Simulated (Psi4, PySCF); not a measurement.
C$_{2}$H$_{8}$O$_{2}$Si, singlet, at a GFN2-xTB geometry, atoms displaced at random by about 0.03 Å a coordinate. Base run: TPSS/6-31G, gradient (PySCF).

Input for PySCF:
```python
from pyscf import gto, scf, dft

mol = gto.Mole()
mol.atom = '''
    Si    1.051056    0.125243    0.790717
    O     2.116235    0.128039   -0.476107
    O    -0.496155   -0.254819    0.396969
    C    -1.278924    0.434943   -0.505836
    C    -2.465615   -0.509096   -0.860893
    H     1.303776    1.474963    1.295242
    H     1.284432   -1.019415    1.803880
    H     2.245124   -0.652823   -1.052640
    H    -0.743189    0.637759   -1.442678
    H    -1.663464    1.347000   -0.111925
    H    -3.208439   -0.032656   -1.590383
    H    -2.164981   -1.415898   -1.250398
    H    -2.981934   -0.699868    0.058456
'''
mol.basis = '6-31g'
mol.charge = 0
mol.spin = 0
mol.verbose = 4
mol.build()

mf = dft.RKS(mol)
mf.xc = 'tpss'
mf.kernel()
g = mf.nuc_grad_method()
grad = g.kernel()
```

Programs used: Psi4, PySCF; a row that names a program was run with it.

The coordinate followed is y of atom 2.

Each row names what was changed in the base input (with any setting that the change needs).

| change | dE/dx (Eh/bohr) | net force (Eh/bohr) |
|---|---|---|
| base | 0.006918 | 0.000060 |
| finite difference step (bohr) = 0.05; conv_tol = 1e-11 | 0.006627 | - |
| finite difference step (bohr) = 0.01; conv_tol = 1e-11 | 0.006912 | - |
| finite difference step (bohr) = 0.2; conv_tol = 1e-11 | 0.002215 | - |
| code = psi4 | 0.007055 | 0.000212 |
| finite difference step (bohr) = 1e-3; conv_tol = 1e-11 | 0.006924 | - |
| grids.level = 5; grid_response = on | 0.006923 | 0.000000 |
| density fitting = on; auxbasis_response = off | 0.005687 | 0.000949 |
| density fitting = on | 0.006930 | 0.000060 |
| grids.level = 1; grid_response = off | 0.007286 | 0.000506 |
| grids.level = 0; grid_response = off | 0.014822 | 0.015227 |
| grids.level = 1; grid_response = on | 0.006858 | 0.000000 |

The net force is zero for an exact gradient.
